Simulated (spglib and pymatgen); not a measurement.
Space group P2₁/c (No. 14); a = 8.5440 Å, b = 9.7259 Å, c = 13.3348 Å, α = γ = 90.00°, β = 111.34°

```
atom  site  symmetry       x       y       z
----  ----  --------  ------  ------  ------
Cs      4e         1  0.5083  0.0192  0.2779
Cs      4e         1  0.6539  0.2040  0.0344
Na      4e         1  0.0542  0.3993  0.1037
Na      4e         1  0.0502  0.0359  0.1857
Ge      4e         1  0.2337  0.0982  0.4410
Ge      4e         1  0.1866  0.1649  0.0110
Ge      4e         1  0.2148  0.3104  0.3288
Ge      4e         1  0.0556  0.7226  0.1458
```

**Question.** How many optical modes are there at Γ, of which symmetry, and which show in IR and Raman spectra?

**Answer.** Point group 2/m, 32 atoms in the primitive cell, 96 modes. Γ = 24Ag + 24Bg + 24Au + 24Bu. Acoustic: Au + 2Bu. IR active: 23Au + 22Bu. Raman active: 24Ag + 24Bg. Silent: none. (Labels as in phonopy's character tables, standard setting.)

Structure: Materials Project mp-29566, relaxed with DFT. By spglib and pymatgen, symprec 0.01 Å.
